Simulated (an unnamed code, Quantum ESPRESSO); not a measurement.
**Code comparison for CsGeI3 (P1, 5 atoms in the cell)**

Self-consistent single point.

```xyz
5
Lattice="4.3534 -4.2242 0.0000 4.3534 4.2242 0.0000 -0.3243 0.0000 6.1195" Properties=species:S:1:pos:R:3 pbc="T T T"
Cs     7.7328    -0.0072     3.6105
Ge     3.1925     0.0025     0.8175
I      3.4086     0.0048     3.5413
I      5.7351    -2.1721     0.5736
I      5.7776     2.1720     0.5630
```

Shared settings, as the unnamed code writes them: kpoints.mp_grid.grid = 2 2 2; magnetization.spin_orbit = true; scf.occupations.method = fixed. Potentials and cutoffs stand in the table.

```json
[
 {"code": "Quantum ESPRESSO", "model": "PBEsol, spin-orbit coupling, PseudoDojo fully relativistic norm-conserving (PBESOL) pseudopotentials", "pressure (GPa)": "0.47", "largest force (eV/Å)": "0.555", "gap on the mesh (eV)": "0.846", "cutoff": "80 Ry"},
 {"code": "unnamed code", "model": "PBEsol with spin-orbit coupling, default PAW files made with PBE", "pressure (GPa)": "0.47", "largest force (eV/Å)": "0.550", "gap on the mesh (eV)": "0.849", "cutoff": "420 eV"}
]
```

Size of the force on each atom (eV/Å): Sizes of forces hide their directions.

| code | Cs1 | Ge2 | I3 | I4 | I5 |
|---|---|---|---|---|---|
| Quantum ESPRESSO | 0.005 | 0.555 | 0.161 | 0.233 | 0.191 |
| unnamed code | 0.005 | 0.550 | 0.159 | 0.231 | 0.189 |

Gaps are read on the mesh.

The spread over the programs that give each value: pressure within 0.00 GPa; largest force within 0.005 eV/Å; gap on the mesh within 0.003 eV.

The unnamed code's pressure is given at a fixed set of plane waves, as the other plane-wave codes print theirs.

The shared mesh is coarse (it stands for a supercell whose shortest vector is 12 Å), so the values are not converged in it.

The starting cell comes from a database of computed structures (which also holds hypothetical and non-ambient phases and stackings), without a prior relaxation at this level. Its atoms were displaced at random from the sites of space group no. 8.

Keys are those of the unnamed code.
